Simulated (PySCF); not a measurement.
Gas-phase reaction: SiHF₂ + 2 SiH₂F → Si₂H₅ + SiF₄

Energies from PySCF, thermal terms from the rigid-rotor harmonic-oscillator model, ideal gas at 1 bar. † marks an energy on the PBE0/def2-TZVP geometry and frequencies. CCSD(T) freezes the core. Open shells (unrestricted): SiHF₂ (multiplicity 2), SiH₂F (multiplicity 2), Si₂H₅ (multiplicity 2); the rest are closed-shell singlets. B3LYP is the form with VWN-RPA correlation. SiHF₂, SiH₂F, Si₂H₅: computed as isolated molecules; such fragments, hydroxides, amides, oligomers or adducts are transient or little studied in the gas. CCSD(T) isn't extrapolated to the basis-set limit; its ΔH°(298 K) is -421.6 kJ in def2-SVP and -432.3 kJ in def2-TZVPP. The harmonic model lacks anharmonicity and excited electronic states, which grow with temperature; levels with a mode under 35 cm⁻¹ are left out. Internal rotation in Si₂H₅ is treated as a harmonic vibration of one conformer, which makes the entropy rough.

```json
[
 {"level": "B3LYP/def2-TZVP†", "ΔE electronic, kJ": "-396", "ΔH°(298 K), kJ": "-388", "ΔS°(298 K), J/K": "-196", "ΔG°(1400 K), kJ": "-129"},
 {"level": "CCSD(T)/def2-SVP†", "ΔE electronic, kJ": "-430", "ΔH°(298 K), kJ": "-422", "ΔS°(298 K), J/K": "-196", "ΔG°(1400 K), kJ": "-162"},
 {"level": "M06-2X/def2-TZVP†", "ΔE electronic, kJ": "-421", "ΔH°(298 K), kJ": "-413", "ΔS°(298 K), J/K": "-196", "ΔG°(1400 K), kJ": "-154"},
 {"level": "PBE/def2-TZVP†", "ΔE electronic, kJ": "-401", "ΔH°(298 K), kJ": "-393", "ΔS°(298 K), J/K": "-196", "ΔG°(1400 K), kJ": "-133"},
 {"level": "ωB97M-V/def2-TZVP†", "ΔE electronic, kJ": "-439", "ΔH°(298 K), kJ": "-431", "ΔS°(298 K), J/K": "-196", "ΔG°(1400 K), kJ": "-171"},
 {"level": "ωB97X-V/def2-TZVP†", "ΔE electronic, kJ": "-434", "ΔH°(298 K), kJ": "-426", "ΔS°(298 K), J/K": "-196", "ΔG°(1400 K), kJ": "-167"}
]
```
ΔH° is lowest at ωB97M-V/def2-TZVP† and highest at B3LYP/def2-TZVP†. No reference value is set beside these.
